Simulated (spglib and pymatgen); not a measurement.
Simulated powder pattern, Cu Kα1, λ = 1.54056 Å (kinematic, ideal powder, no thermal factors, no anomalous dispersion; the 14 strongest lines at most, above 1 %, up to 2θ = 90°):

| 2θ (°) | I/Imax (%) |
|---|---|
| 28.61 | 100 |
| 31.37 | 84 |
| 38.12 | 13 |
| 38.17 | 10 |
| 42.97 | 40 |
| 54.16 | 29 |
| 55.85 | 15 |
| 55.92 | 29 |
| 65.47 | 14 |
| 72.96 | 13 |
| 73.08 | 7.2 |
| 74.46 | 13 |
| 83.01 | 7.3 |
| 89.96 | 8.8 |

Problem. Which structure gives this pattern?
A. Rb3Y(PO4)2, P-3m1 (No. 164), a = b = 5.6978 Å, c = 8.0443 Å, α = β = 90.00°, γ = 120.00°
B. RbPH2O4, Fdd2 (No. 43), a = 10.7068 Å, b = 10.7579 Å, c = 7.2231 Å, α = β = γ = 90.00°
C. YZnPO, R-3m, hexagonal axes (No. 166), a = b = 3.9076 Å, c = 30.4913 Å, α = β = 90.00°, γ = 120.00°
D. Rb3Lu(PO4)2, P-3m1 (No. 164), a = b = 5.6142 Å, c = 8.0569 Å, α = β = 90.00°, γ = 120.00°

Solution. A, Rb3Y(PO4)2, P-3m1 (No. 164), a = b = 5.6978 Å, c = 8.0443 Å, α = β = 90.00°, γ = 120.00°

Other candidates: Rb3Lu(PO4)2, DFT-relaxed, Materials Project mp-1103735; RbPH2O4, DFT-relaxed, Materials Project mp-23667; YZnPO, DFT-relaxed, Materials Project mp-12509.

Structure: Materials Project mp-1209357, relaxed with DFT. (spglib and pymatgen; tolerance 0.01 Å.)
